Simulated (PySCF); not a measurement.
Gas-phase reaction: SiH2(NH2)2 + N2 + 2 H → Si(NH2)4

Method: PySCF energies (xtb for GFN2) plus ideal-gas RRHO corrections (1 bar). † marks an energy on the PBE0/def2-TZVP geometry and frequencies; other levels use their own. 6-31G* has spherical d functions here. Open shells (unrestricted): H (multiplicity 2); the rest are closed-shell singlets. GFN2 has no spin-polarisation term. B3LYP is the form with VWN-RPA correlation. SiH2(NH2)2, Si(NH2)4: computed as isolated molecules; such fragments, hydroxides, amides, oligomers or adducts are transient or little studied in the gas.

| level | ΔH°(298 K), kJ |
|---|---|
| B3LYP/def2-TZVP† | -632 |
| BLYP/def2-TZVP† | -595 |
| GFN2-xTB | -807 |
| HF/6-31G* | -451 |
| HF/def2-TZVP† | [?] |
| PBE/def2-SVP | -607 |
| PBE/def2-TZVP† | [?] |
| r2SCAN/def2-TZVP† | [?] |
| LDA/def2-TZVP† | [?] |

**Question.** Complete the blanks.

**Answer.** 
- HF/def2-TZVP†, ΔH°(298 K), kJ: -485
- PBE/def2-TZVP†, ΔH°(298 K), kJ: -630
- r2SCAN/def2-TZVP†, ΔH°(298 K), kJ: -664
- LDA/def2-TZVP†, ΔH°(298 K), kJ: -778
